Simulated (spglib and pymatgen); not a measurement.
**Cs2LiCl3 in Cmcm**

Space group Cmcm (No. 63); a = 4.2738 Å, b = 23.4612 Å, c = 7.8897 Å, α = β = γ = 90.00°

```
atom  site  symmetry       x       y       z
----  ----  --------  ------  ------  ------
Cs      4c       m2m  0.0000  0.0030  0.2500
Cs      4c       m2m  0.0000  0.1782  0.7500
Li      4c       m2m  0.0000  0.6478  0.2500
Cl      4c       m2m  0.0000  0.2019  0.2500
Cl      8f       m..  0.0000  0.5885  0.0022
```

### Question
What layers does a cut along (100) meet, and what is the surface unit cell?

### Answer
Surface mesh 7.890 Å × 23.461 Å, angle 90.0°, area 185.10 Å². The stacking repeats (up to a lateral shift) every 2.137 Å. Layers (atoms within 0.1 Å grouped), per mesh:

```csv
layer,height (Å),atoms,formal charge,gap to next (Å)
1,0.00,Cl6 Cs4 Li2,0,2.14
```

With formal charges Cs +1, Li +1, Cl -1: every layer is neutral, Tasker type I (non-polar).

Coordinates from mp-571390 of the Materials Project (computed, not measured). (spglib and pymatgen; tolerance 0.01 Å.)
